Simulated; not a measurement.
# Ir(110) / 3 layers Ag(110) / Ir(110): resistance against film thickness, part 3 of 3

How does the resistance across the layers grow with the film in Ir(110) / 3 layers Ag(110) / Ir(110)?

unnamed code; plane-wave DFT, PBE, PAW files; ballistic transport by layer matching (Landauer), zero bias.

So far. Step 6 (With 10 layers, k-mesh 14×10×1, film layers 10): The conductance of the junction is 5.3e14 S/m², 4.9 % over the 5.1e14 S/m² of the last finished run, within the error estimates, leads' steps apart, of 7.4 and 7.9 %. The estimate from the leads' steps, 23 %, is larger still.

### 8. With 5 layers

A repeat with a changed input, to see how far the result depends on it.

This step: plane-wave DFT, PBE, PAW files; ballistic transport by layer matching (Landauer), zero bias; changed: output.transmission.e_range = [-5, 2], output.transmission.de = 0.035.

System of this step: Ir(110) / 5 layers Ag(110) / Ir(110). The cell holds 17 atoms: 12 Ir and 5 Ag. Cell: a = 2.715 Å, b = 3.839 Å, c = 24.584 Å, α = 85.5°, β = 86.8°, γ = 90.0°. It derives from Ir and Ag. Regions: lead, 12 atoms (12 Ir); films, 5 atoms (5 Ag). The structure is stacked along c, and the current runs across the ab planes.

input.yaml reads:

```yaml
crystal:
  lattice:
    - [2.7148657757, 0.0, 0.0]
    - [0.0, 3.8394, 0.0]
    - [1.3574328878, 1.9197, 24.4711508132]
  atoms:
    - { symbol: Ir, position: [0.9861323146, 0.9861323146, 0.0277353709] }
    - { symbol: Ir, position: [0.4583969437, 0.4583969437, 0.0832061127] }
    - { symbol: Ir, position: [0.9306615728, 0.9306615728, 0.1386768545] }
    - { symbol: Ir, position: [0.4029262019, 0.4029262019, 0.1941475962] }
    - { symbol: Ir, position: [0.875190831, 0.875190831, 0.249618338] }
    - { symbol: Ir, position: [0.3474554601, 0.3474554601, 0.3050890798] }
    - { symbol: Ag, position: [0.8168702197, 0.8168702197, 0.3662595605] }
    - { symbol: Ag, position: [0.2834351099, 0.2834351099, 0.4331297803] }
    - { symbol: Ag, position: [0.75, 0.75, 0.5] }
    - { symbol: Ag, position: [0.2165648901, 0.2165648901, 0.5668702197] }
    - { symbol: Ag, position: [0.6831297803, 0.6831297803, 0.6337404395] }
    - { symbol: Ir, position: [0.1525445399, 0.1525445399, 0.6949109202] }
    - { symbol: Ir, position: [0.624809169, 0.624809169, 0.750381662] }
    - { symbol: Ir, position: [0.0970737981, 0.0970737981, 0.8058524038] }
    - { symbol: Ir, position: [0.5693384272, 0.5693384272, 0.8613231455] }
    - { symbol: Ir, position: [0.0416030563, 0.0416030563, 0.9167938873] }
    - { symbol: Ir, position: [0.5138676854, 0.5138676854, 0.9722646291] }
kpoints:
  mp_grid: { grid: [14, 10, 1] }
hamiltonian:
  xc: pbe
scf:
  occupations: { method: fermi_dirac, width: 0.1 }
output:
  transmission: { leads: [[0, 1]], kmesh: [26, 20], e_range: [-5, 2], de: 0.035 }
  write_potential: true
  write_density: true
  volumetric_format: npy
```

Started as:

```console
$ dft run input.yaml --threads 4 --pin off --max-ram 8192MiB --backend cpu --events-out ev --progress --plain --runs-dir out
```

Numbers of over 12 decimals in the logs are rounded to 6 here.

Output:

```text
Warning: crystal.symmetry: narrowed to the stabiliser of the k-point mesh — unitary ops 8 → 2; excluded 6 operations that carry a point of the 14×10×1 mesh (shift [0, 0, 0]) off the mesh (the run samples exactly the mesh kpoints.mp_grid names, as under crystal.symmetry.detect: false, and its converged state has the mesh's symmetry, not the crystal's; ε∞, the Born charges and the force constants of a linear response (`dielectric:` by the response, `phonons.method: dfpt`) are averaged over those of the crystal's operations that the state keeps within a tolerance, where `mesh_tensors`, `unaveraged_element` or `gamma_mean_max_change_ev_ang2` stands beside them; [rest of the remark cut]
Engine: dft, x86_64-unknown-linux-gnu
Pseudopotentials: kind: paw
Pseudopotential: Ir, paw, valence charge 17, recommended cutoff 420 eV (normal), Ir.paw
Pseudopotential: Ag, paw, valence charge 19, recommended cutoff 420 eV (normal), Ag.paw
Functional definition: PBE
  parameter kappa = 0.804
  parameter beta = 0.066725
  exchange = pbe_x(kappa = kappa, mu = beta*pi^2/3)
  correlation = pbe_c(beta = beta)
Crystal: 17 atoms, lattice volume = 255.074 Å³
Basis set: ecut = 420 eV, 5007 PW (Γ)
Bands: 180, of which v1, the nominal top of the filled ones, is band 150 counted from 1 (149 counted from 0)
Symmetry: 2 space group operations
k-points: 72 of 140
Non-local potential: Ir, projectors of the file, l = 0: 3, l = 1: 2, l = 2: 2, l = 3: 1
Non-local potential: Ag, projectors of the file, l = 0: 3, l = 1: 2, l = 2: 2, l = 3: 1
PAW form: soft (Blöchl's): semilocal exchange-correlation on the pseudo side does not see the compensation charge
PAW one-centre angular grid: Ir, 590 points (default); XC on 64 Gauss nodes
PAW one-centre angular grid: Ag, 590 points (default); XC on 64 Gauss nodes
Initial density: superposition of atomic densities (neutral atoms: chi_scale 0, normalization atom), corrected by the library's trained network
Initial wavefunctions: pseudopotential atomic-orbital guess
Functional: x = pbe(κ = 0.804, μ = 0.219515), c = pbe(β = 0.066725)
SCF iter   1: F=—  HF=-181175.845209 eV  |F-HF|=—  |Δ(HF+E_count)|=         —  Δρ=2.53e-2  dr2=8.64e1  ethr=1.77e-3  ⟨swp⟩=5.0  Hψ=39291  notcnv=0  defer=502
preconditioner: auto → Kerker (q_TF=auto, 2.802 Å⁻¹)  [metal: Δε(μ)=0.006 eV  Ē_g=8.297 eV  σ=0.100 eV  W_gap=0.01  n_scr=80 (ndim 8)  ℏωp=29.7 eV  f_vac=0.000  D(μ)=12.42/eV (n_scr^D=118)]
SCF iter   2: F=—  HF=-181175.436512 eV  |F-HF|=—  |Δ(HF+E_count)|=   4.09e-1  Δρ=1.45e-2  dr2=4.27e1  ethr=1.77e-3  ⟨swp⟩=1.0  Hψ=14905  notcnv=0  defer=529
SCF iter   3: F=—  HF=-181175.015509 eV  |F-HF|=—  |Δ(HF+E_count)|=   4.21e-1  Δρ=4.19e-3  dr2=2.26e0  ethr=1.77e-3  ⟨swp⟩=1.9  Hψ=12898  notcnv=0  defer=527
SCF iter   4: F=—  HF=-181174.957057 eV  |F-HF|=—  |Δ(HF+E_count)|=   5.85e-2  Δρ=1.67e-3  dr2=1.69e-1  ethr=7.55e-4  ⟨swp⟩=1.1  Hψ=14852  notcnv=0  defer=658
SCF iter   5: F=—  HF=-181174.951510 eV  |F-HF|=—  |Δ(HF+E_count)|=   5.55e-3  Δρ=6.96e-4  dr2=1.84e-2  ethr=5.64e-5  ⟨swp⟩=1.0  Hψ=12236  notcnv=0  defer=658
SCF iter   6: F=—  HF=-181174.950570 eV  |F-HF|=—  |Δ(HF+E_count)|=   9.41e-4  Δρ=2.75e-4  dr2=4.37e-3  ethr=6.14e-6  ⟨swp⟩=1.0  Hψ=12230  notcnv=0  defer=658
SCF iter   7: F=—  HF=-181174.950406 eV  |F-HF|=—  |Δ(HF+E_count)|=   1.64e-4  Δρ=1.18e-4  dr2=1.57e-4  ethr=1.46e-6  ⟨swp⟩=1.0  Hψ=12193  notcnv=0  defer=658
SCF iter   8: F=—  HF=-181174.950400 eV  |F-HF|=—  |Δ(HF+E_count)|=   6.12e-6  Δρ=3.20e-5  dr2=1.06e-5  ethr=5.26e-8  ⟨swp⟩=2.0  Hψ=14986  notcnv=0  defer=658
SCF iter   9: F=—  HF=-181174.949633 eV  |F-HF|=—  |Δ(HF+E_count)|=   7.67e-4  Δρ=1.35e-5  dr2=1.36e-6  ethr=3.56e-9  ⟨swp⟩=2.0  Hψ=16573  notcnv=0  defer=659
SCF iter  10: F=—  HF=-181174.949633 eV  |F-HF|=—  |Δ(HF+E_count)|=   2.03e-7  Δρ=5.35e-6  dr2=1.72e-7  ethr=4.56e-10  ⟨swp⟩=2.0  Hψ=21578  notcnv=0  defer=659
SCF iter  11: F=-181174.949633 eV  HF=-181174.949633 eV  |F-HF|=1.58e-8  |Δ(HF+E_count)|=   3.41e-8  Δρ=1.38e-6  dr2=1.84e-8  ethr=3.34e-11  ⟨swp⟩=8.3  Hψ=33405  notcnv=0
SCF 1 converged in 11 iterations: F = -181174.949633 eV  dr2 = 1.84e-8
[...]
transmission: 1286 of 12838 steps passed
transmission: 2568 of 12838 steps passed
[...]
transmission: 6419 of 12838 steps passed
WARN: the run was ended behind the SCF: a stop after 7582 completed steps of the transmission. The result of record stands; what else was asked for is given out only as far as it was finished by then, or is formed of that. The run will not end as completed
SCF converged after 11 iterations
Free energy (F): -181174.949633 eV
Harris-Foulkes:  -181174.949633 eV  (|F-HF|=1.58e-8)
Internal energy: -181174.522395 eV  (E = F + TS)
E sigma→0 (E₀):  -181174.736014 eV
Entropy (-TS):   -0.427238 eV (-25.132 meV/atom)
Fermi energy:    22.888748 eV
--- Per-component energies (eV) ---
  E_band       = -2203.139083
  E_kinetic    = 10119.018738
  E_local      = -24587.223614  (includes V_loc(G=0)·N_el)
  E_nonlocal   = 1270.624219
  E_hartree    = 10306.134193
  E_xc         = -4143.747720
  E_vxc        = -4780.943489  (∫ρ·V_xc dr)
  E_paw        = -130189.326012  (= ΣΔE_a)
  E_vpaw       = -4836.885061  (= ΣTr[D̂ρ^β])
  E_aug_tail   = 0.002217  (compensation charges beyond the density's cutoff)
  E_ewald      = -43950.004415
  E_smearing   = -0.427238  (= −TS)
  E_closure    = 0.000000  (closes the sum)
  Σ components = -181174.949633   (vs F -181174.949633, Δ=0.00e0)
--- Band table (eV; the first three rows and the last of 72) ---
  k-point 0: bands = [... 146 lower, 22.0983, 22.1375, 22.2800, 22.2940, 22.5598, 22.6842, 22.7754, 23.2603, ... 26 higher]
  k-point 1: bands = [... 146 lower, 22.0042, 22.0151, 22.2055, 22.3438, 22.5363, 22.6093, 22.9255, 23.1782, ... 26 higher]
  k-point 2: bands = [... 146 lower, 22.0155, 22.0270, 22.2702, 22.3574, 22.4295, 22.4436, 22.8325, 22.9355, ... 26 higher]
  k-point 71: bands = [... 146 lower, 23.6087, 23.7354, 23.7374, 23.8070, 23.8072, 23.8305, 23.8313, 24.2176, ... 26 higher]
Error: SIGTERM received: cancelled by the caller after 7582 completed steps of the transmission, in an analysis behind the self-consistent cycle: that cycle's result was reported, and what else the deck asks for behind it is given out only as far as it was finished by then, or is formed of that: a resume of the run directory makes the rest
```

The job ended after 25 min (4 threads of Intel Xeon Platinum 8488C (Sapphire Rapids), shared host; peak memory 2.6 GiB).

The run was cut off at the time limit after its SCF cycle had converged; no result of it is taken.

The program's message: “Error: SIGTERM received: cancelled by the caller after 7582 completed steps of the transmission, in an analysis behind the self-consistent cycle: that cycle's result was reported, and what else the de …”

### 9. Outcome

```yaml
area_resistance_3_layers: 1.34 fΩ m²
area_resistance_5_layers: 1.41 fΩ m²
area_resistance_6_layers: 1.38 fΩ m²
area_resistance_8_layers: 1.49 fΩ m²
area_resistance_10_layers: 1.40 fΩ m²
```

In words: The stack adds 1.3 fΩ m² with 3 layers and 1.4 fΩ m² with 10. From 5 layers on no step exceeds the two runs' error estimates together, as expected where only the two interfaces scatter; half the mean, 0.71 fΩ m², is a rough coherent figure for one interface. Atoms sit on ideal sites and aren't relaxed. Spin-orbit coupling is left out, which matters for Ir. A lead's potential steps by up to 55 meV from period to period, which the log calls too much, so longer leads could move the result. The program's estimate of the error from the leads' steps alone runs to 31 %. Ag(110) is compressed by 6.0 % in plane to fit Ir(110), at its own atomic volume.

[Logs are printed without paths, hosts, clocks, repeated set-up lines and the standing remarks that a program may print on its own settings, such as how far it seeks lower states.]

[Hosts, paths, dates, database ids (printed as entryN), source tags and the programs' standing remarks are cut or masked in the printed files.]
